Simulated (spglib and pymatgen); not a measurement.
Space group P6₃/mmc (No. 194); a = 4.7815 Å, b = 4.7815 Å, c = 7.7651 Å, α = 90.00°, β = 90.00°, γ = 120.00°

| atom | site | symmetry | x | y | z |
|---|---|---|---|---|---|
| Nb | 4f | 3m. | 0.3333 | 0.6667 | 0.0641 |
| Co | 2a | -3m. | 0.0000 | 0.0000 | 0.0000 |
| Co | 6h | mm2 | 0.3374 | 0.1687 | 0.2500 |

### Question
Expand the sites to the full conventional cell.

### Answer
12 atoms, in fractional coordinates:

```json
[
 {"atom": "Nb", "x": "0.3333", "y": "0.6667", "z": "0.0641"},
 {"atom": "Nb", "x": "0.3333", "y": "0.6667", "z": "0.4359"},
 {"atom": "Nb", "x": "0.6667", "y": "0.3333", "z": "0.5641"},
 {"atom": "Nb", "x": "0.6667", "y": "0.3333", "z": "0.9359"},
 {"atom": "Co", "x": "0.0000", "y": "0.0000", "z": "0.0000"},
 {"atom": "Co", "x": "0.0000", "y": "0.0000", "z": "0.5000"},
 {"atom": "Co", "x": "0.1687", "y": "0.3374", "z": "0.7500"},
 {"atom": "Co", "x": "0.1687", "y": "0.8313", "z": "0.7500"},
 {"atom": "Co", "x": "0.3374", "y": "0.1687", "z": "0.2500"},
 {"atom": "Co", "x": "0.6626", "y": "0.8313", "z": "0.7500"},
 {"atom": "Co", "x": "0.8313", "y": "0.1687", "z": "0.2500"},
 {"atom": "Co", "x": "0.8313", "y": "0.6626", "z": "0.2500"}
]
```

Coordinates from mp-1101983 of the Materials Project (computed, not measured). Analysis: spglib and pymatgen, 0.01 Å.
